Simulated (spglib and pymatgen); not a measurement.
# Na2GaPCO7 in P2₁/m

Space group P2₁/m (No. 11); a = 5.1752 Å, b = 6.5256 Å, c = 8.9643 Å, α = γ = 90.00°, β = 90.47°

```tsv
atom	site	symmetry	x	y	z
Na	4f	1	0.7669	0.0031	0.2279
Ga	2e	m	0.2218	0.7500	0.3517
P	2e	m	0.2855	0.2500	0.4273
C	2e	m	0.2690	0.7500	0.0772
O	2e	m	0.6995	0.2500	0.0619
O	2e	m	0.0435	0.7500	0.1425
O	2e	m	0.4648	0.7500	0.1743
O	4f	1	0.2121	0.0585	0.3350
O	2e	m	0.1442	0.2500	0.5802
O	2e	m	0.5860	0.2500	0.4587
```

Expand the sites to the full conventional cell.

24 atoms, in fractional coordinates:

```csv
atom,x,y,z
Na,0.2331,0.5031,0.7721
Na,0.2331,0.9969,0.7721
Na,0.7669,0.0031,0.2279
Na,0.7669,0.4969,0.2279
Ga,0.2218,0.7500,0.3517
Ga,0.7782,0.2500,0.6483
P,0.2855,0.2500,0.4273
P,0.7145,0.7500,0.5727
C,0.2690,0.7500,0.0772
C,0.7310,0.2500,0.9228
O,0.3005,0.7500,0.9381
O,0.6995,0.2500,0.0619
O,0.0435,0.7500,0.1425
O,0.9565,0.2500,0.8575
O,0.4648,0.7500,0.1743
O,0.5352,0.2500,0.8257
O,0.2121,0.0585,0.3350
O,0.2121,0.4415,0.3350
O,0.7879,0.5585,0.6650
O,0.7879,0.9415,0.6650
O,0.1442,0.2500,0.5802
O,0.8558,0.7500,0.4198
O,0.4140,0.7500,0.5413
O,0.5860,0.2500,0.4587
```

Structure: Materials Project mp-768120, relaxed with DFT. (spglib and pymatgen; tolerance 0.01 Å.)
